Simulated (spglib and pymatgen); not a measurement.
Y2Co7: a form to analyse

Y2Co7: trigonal, a = 4.9641 Å, b = 4.9641 Å, c = 36.1156 Å, α = 90.00°, β = 90.00°, γ = 120.00°.

Task: Give the spacings of the planes (2 -1 2) and (332) and the angle between them.

Result: d(2 -1 2) = 2.459 Å, d(332) = 0.826 Å, angle between normals 59.9°; both lie in the zone [-8 2 9].

Task: Compute d for (-2 3 2) and (2 -1 0) and their interplanar angle.

Result: d(-2 3 2) = 1.618 Å, d(2 -1 0) = 2.482 Å, angle between normals 130.7°; both lie in the zone [1 2 -2].

Task: Give the spacings of the planes (203) and (-1 2 2) and the angle between them.

Result: d(203) = 2.116 Å, d(-1 2 2) = 2.459 Å, angle between normals 88.6°; both lie in the zone [-6 -7 4].

The structure is the DFT-relaxed one (GGA, GGA+U or r2SCAN) of Materials Project entry mp-1188333. Worked out with spglib and pymatgen to 0.01 Å.
